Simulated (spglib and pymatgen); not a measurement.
```cif
data_Ge12Lu12Ni8
_chemical_formula_sum 'Lu12 Ni8 Ge12'
_space_group_name_H-M_alt 'Cmcm'
_space_group_IT_number 63
_space_group_name_Hall '-C 2c 2'
_cell_length_a 4.11615
_cell_length_b 10.01133
_cell_length_c 13.74572
_cell_angle_alpha 90.000
_cell_angle_beta 90.000
_cell_angle_gamma 90.000
loop_
_atom_site_label
_atom_site_type_symbol
_atom_site_symmetry_multiplicity
_atom_site_Wyckoff_symbol
_atom_site_fract_x
_atom_site_fract_y
_atom_site_fract_z
_atom_site_occupancy
Lu1 Lu 8 f 0.00000 0.41185 0.10862 1
Lu2 Lu 4 c 0.00000 0.13571 0.25000 1
Ni1 Ni 8 f 0.00000 0.70071 0.10090 1
Ge1 Ge 8 f 0.00000 0.12188 0.03836 1
Ge2 Ge 4 c 0.00000 0.16097 0.75000 1
```

Task: Do the factor-group analysis of the Γ-point phonons.

Result: Point group mmm, 16 atoms in the primitive cell, 48 modes. Γ = 8Ag + 5B1g + 3B2g + 8B3g + 3Au + 8B1u + 8B2u + 5B3u. Acoustic: B1u + B2u + B3u. IR active: 7B1u + 7B2u + 4B3u. Raman active: 8Ag + 5B1g + 3B2g + 8B3g. Silent: 3Au. (Labels as in phonopy's character tables, standard setting.)

Task: State what symmetry allows for the dielectric, piezoelectric and elastic tensors.

Result: 
```
Quantity                                                                               Result
------------------------  -------------------------------------------------------------------
Point group                                                                               mmm
Centre of inversion                                                                       yes
Chiral (Sohncke) group                                                                     no
Spontaneous polarisation                                                            forbidden
Dielectric tensor                                       3 independent; non-zero ε11, ε22, ε33
Piezoelectric tensor                                                                 all zero
Elastic tensor            9 independent; non-zero C11, C12, C13, C22, C23, C33, C44, C55, C66
```

(Cartesian frame: a along x, b in the xy plane; Voigt indices.)

Coordinates from mp-29779 of the Materials Project (computed, not measured). (spglib and pymatgen; tolerance 0.01 Å.)
